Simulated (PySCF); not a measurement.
Gas-phase reaction: AlCl₂NH₂ + AlH₃ = 2 AlCl + H₂ + NH₃

Method: PySCF energies (xtb for GFN2) plus ideal-gas RRHO corrections (1 bar). † marks an energy on the PBE0/def2-TZVP geometry and frequencies; other levels use their own. MP2 and CCSD(T) freeze the core. All species are closed-shell singlets. B3LYP is the form with VWN-RPA correlation. AlCl₂NH₂, AlH₃: computed as isolated molecules; such fragments, hydroxides, amides, oligomers or adducts are transient or little studied in the gas. MP2 isn't extrapolated to the basis-set limit. CCSD(T) isn't extrapolated to the basis-set limit.

```json
[
 {"level": "B3LYP/def2-TZVP†", "ΔH°(298 K), kJ": "192"},
 {"level": "CCSD(T)/def2-SVP†", "ΔH°(298 K), kJ": "[?]"},
 {"level": "GFN2-xTB", "ΔH°(298 K), kJ": "[?]"},
 {"level": "M06-2X/def2-TZVP†", "ΔH°(298 K), kJ": "197"},
 {"level": "MP2/def2-TZVPP†", "ΔH°(298 K), kJ": "[?]"},
 {"level": "PBE/def2-SVP", "ΔH°(298 K), kJ": "212"},
 {"level": "PBE/def2-TZVP†", "ΔH°(298 K), kJ": "188"},
 {"level": "PBE0/def2-SVP†", "ΔH°(298 K), kJ": "232"},
 {"level": "LDA/def2-TZVP†", "ΔH°(298 K), kJ": "232"},
 {"level": "ωB97M-V/def2-TZVP†", "ΔH°(298 K), kJ": "[?]"}
]
```

What belongs in the gaps?


- CCSD(T)/def2-SVP†, ΔH°(298 K), kJ: 212
- GFN2-xTB, ΔH°(298 K), kJ: 504
- MP2/def2-TZVPP†, ΔH°(298 K), kJ: 232
- ωB97M-V/def2-TZVP†, ΔH°(298 K), kJ: 203
